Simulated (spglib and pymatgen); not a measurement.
Space group Imm2 (No. 44); a = 4.059 Å, b = 15.352 Å, c = 9.617 Å, α = β = γ = 90.00°

```
atom  site  symmetry       x       y       z
----  ----  --------  ------  ------  ------
Er      4d       m..  0.5000  0.1398  0.2395
Er      2a       mm2  0.0000  0.0000  0.9949
Er      4d       m..  0.0000  0.1260  0.5855
Er      4d       m..  0.0000  0.3158  0.3758
Ag      4d       m..  0.0000  0.2359  0.0708
Te      2b       mm2  0.0000  0.5000  0.2349
Te      2a       mm2  0.0000  0.0000  0.3362
```

The cell is strained by -2 % along [100]; perpendicular directions and fractional coordinates are kept.

**Question.** What space group results, and how do the sites split?

**Answer.** Orthorhombic, point group mm2 (order 4, from 4), Pearson symbol oI22. Geometry alone; nothing is said of energy. Sites in one of the equivalent settings:

Space group Imm2 (No. 44); a = 3.9777 Å, b = 15.3517 Å, c = 9.6171 Å, α = β = γ = 90.00°

| atom | site | symmetry | x | y | z |
|---|---|---|---|---|---|
| Er | 4d | m.. | 0.5000 | 0.1398 | 0.2395 |
| Er | 2a | mm2 | 0.0000 | 0.0000 | 0.9949 |
| Er | 4d | m.. | 0.0000 | 0.1260 | 0.5855 |
| Er | 4d | m.. | 0.0000 | 0.3158 | 0.3758 |
| Ag | 4d | m.. | 0.0000 | 0.2359 | 0.0708 |
| Te | 2b | mm2 | 0.0000 | 0.5000 | 0.2349 |
| Te | 2a | mm2 | 0.0000 | 0.0000 | 0.3362 |

Coordinates from mp-1213175 of the Materials Project (computed, not measured). Worked out with spglib and pymatgen to 0.01 Å.
